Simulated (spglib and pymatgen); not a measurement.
**NdTlSe2 in R-3m**

Space group R-3m, hexagonal axes (No. 166); a = b = 4.315 Å, c = 23.133 Å, α = β = 90.00°, γ = 120.00°

```tsv
atom	site	symmetry	x	y	z
Nd	3a	-3m	0.0000	0.0000	0.0000
Tl	3b	-3m	0.0000	0.0000	0.5000
Se	6c	3m	0.0000	0.0000	0.2629
```

### Question
How many optical modes are there at Γ, of which symmetry, and which show in IR and Raman spectra?

### Answer
Point group -3m, 4 atoms in the primitive cell, 12 modes. Γ = A1g + Eg + 3A2u + 3Eu. Acoustic: A2u + Eu. IR active: 2A2u + 2Eu. Raman active: A1g + Eg. Silent: none. (Labels as in phonopy's character tables, standard setting.)

### Question
Can this crystal be polar, piezoelectric or chiral, and how many independent tensor components has it?

### Answer
| Quantity | Result |
|---|---|
| Point group | -3m |
| Centre of inversion | yes |
| Chiral (Sohncke) group | no |
| Spontaneous polarisation | forbidden |
| Dielectric tensor | 2 independent; non-zero ε11, ε22, ε33 |
| Piezoelectric tensor | all zero |
| Elastic tensor | 6 independent; non-zero C11, C12, C13, C14, C22, C23, C24, C33, C44, C55, C56, C66 |

(Cartesian frame: a along x, b in the xy plane; Voigt indices.)

The structure is the DFT-relaxed one (GGA, GGA+U or r2SCAN) of Materials Project entry mp-568588. (spglib and pymatgen; tolerance 0.01 Å.)
